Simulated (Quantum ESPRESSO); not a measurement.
Cs$_{2}$InBiF$_{6}$, space group Fm-3m (No. 225):

```
BiCs2InF6
1.0
    0.00000     4.93170     4.93170
    4.93170     0.00000     4.93170
    4.93170     4.93170     0.00000
Cs In Bi F
2 1 1 6
Direct
  0.75000   0.75000   0.75000
  0.25000   0.25000   0.25000
  0.50000   0.50000   0.50000
  0.00000   0.00000   0.00000
  0.76826   0.23174   0.23174
  0.23174   0.76826   0.76826
  0.23174   0.76826   0.23174
  0.76826   0.23174   0.76826
  0.23174   0.23174   0.76826
  0.76826   0.76826   0.23174
```
The geometry is a computed Materials Project entry, not a measured one. It is Cs2InBiF6 in Fm-3m; whether this form has been observed was not checked. Stability against distortions was not tested.

| site | Wyckoff letter | site symmetry |
|---|---|---|
| Cs | c | -43m |
| In | b | m-3m |
| Bi | a | m-3m |
| F | e | 4mm |

Cores are frozen. Against all-electron runs on small test molecules, this scheme's |Vzz| missed by −6 to +4 % (−29 % in KF) on F.

**Question.** Where does symmetry force the field gradient to vanish or to be axial, and what does a PBE PAW density (pw.x of a modified build of Quantum ESPRESSO, JTH datasets) with the all-electron reconstruction of Petrilli and co-workers give?

**Answer.** 
```json
[
 {"site": "Cs", "by symmetry": "vanishes (cubic site)", "Vzz (a.u.)": "0", "η_Q": "–"},
 {"site": "In", "by symmetry": "vanishes (cubic site)", "Vzz (a.u.)": "0", "η_Q": "–"},
 {"site": "Bi", "by symmetry": "vanishes (cubic site)", "Vzz (a.u.)": "0", "η_Q": "–"},
 {"site": "F", "by symmetry": "axial, η = 0 (an axis of order 3 or more)", "Vzz (a.u.)": "0.579", "η_Q": "0.00"}
]
```
